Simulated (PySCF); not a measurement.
Gas-phase reaction: 2 GaF + 6 H ⇌ 2 GaH₃ + F₂

Computed with PySCF and rigid-rotor harmonic-oscillator thermochemistry at 1 bar. † marks an energy on the PBE0/def2-TZVP geometry and frequencies; other levels use their own. MP2 and CCSD(T) freeze the core. Open shells (unrestricted): H (multiplicity 2); the rest are closed-shell singlets. B3LYP is the form with VWN-RPA correlation. Ga: all electrons, no relativistic terms. GaH₃: computed as isolated molecules; such fragments, hydroxides, amides, oligomers or adducts are transient or little studied in the gas. MP2 isn't extrapolated to the basis-set limit; its ΔH°(298 K) is -450.8 kJ in def2-SVP and -487.9 kJ in def2-TZVPP. CCSD(T) isn't extrapolated to the basis-set limit; its ΔH°(298 K) is -534.6 kJ in def2-SVP and -580.9 kJ in def2-TZVPP. The harmonic model lacks anharmonicity and excited electronic states, which grow with temperature; levels with a mode under 35 cm⁻¹ are left out.

```json
[
 {"level": "B3LYP/def2-TZVP†", "ΔE electronic, kJ": "-620", "ΔH°(298 K), kJ": "-548", "ΔS°(298 K), J/K": "-505", "ΔG°(800 K), kJ": "-126"},
 {"level": "CCSD(T)/def2-SVP†", "ΔE electronic, kJ": "-606", "ΔH°(298 K), kJ": "-535", "ΔS°(298 K), J/K": "-505", "ΔG°(800 K), kJ": "-112"},
 {"level": "HF/def2-TZVP†", "ΔE electronic, kJ": "-305", "ΔH°(298 K), kJ": "-233", "ΔS°(298 K), J/K": "-505", "ΔG°(800 K), kJ": "189"},
 {"level": "MP2/def2-SVP†", "ΔE electronic, kJ": "-523", "ΔH°(298 K), kJ": "-451", "ΔS°(298 K), J/K": "-505", "ΔG°(800 K), kJ": "-29"},
 {"level": "PBE/def2-TZVP†", "ΔE electronic, kJ": "-594", "ΔH°(298 K), kJ": "-522", "ΔS°(298 K), J/K": "-505", "ΔG°(800 K), kJ": "-100"},
 {"level": "PBE0/def2-QZVP†", "ΔE electronic, kJ": "-600", "ΔH°(298 K), kJ": "-529", "ΔS°(298 K), J/K": "-505", "ΔG°(800 K), kJ": "-107"},
 {"level": "PBE0/def2-SVP†", "ΔE electronic, kJ": "-610", "ΔH°(298 K), kJ": "-538", "ΔS°(298 K), J/K": "-505", "ΔG°(800 K), kJ": "-116"},
 {"level": "PBE0/def2-TZVP", "ΔE electronic, kJ": "-603", "ΔH°(298 K), kJ": "-532", "ΔS°(298 K), J/K": "-505", "ΔG°(800 K), kJ": "-109"},
 {"level": "r2SCAN/def2-TZVP†", "ΔE electronic, kJ": "-638", "ΔH°(298 K), kJ": "-567", "ΔS°(298 K), J/K": "-505", "ΔG°(800 K), kJ": "-145"},
 {"level": "LDA/def2-TZVP†", "ΔE electronic, kJ": "-749", "ΔH°(298 K), kJ": "-677", "ΔS°(298 K), J/K": "-505", "ΔG°(800 K), kJ": "-255"},
 {"level": "ωB97X-V/def2-TZVP†", "ΔE electronic, kJ": "-651", "ΔH°(298 K), kJ": "-579", "ΔS°(298 K), J/K": "-505", "ΔG°(800 K), kJ": "-157"}
]
```
ΔH° is lowest at LDA/def2-TZVP† and highest at HF/def2-TZVP†. No reference value is set beside these.
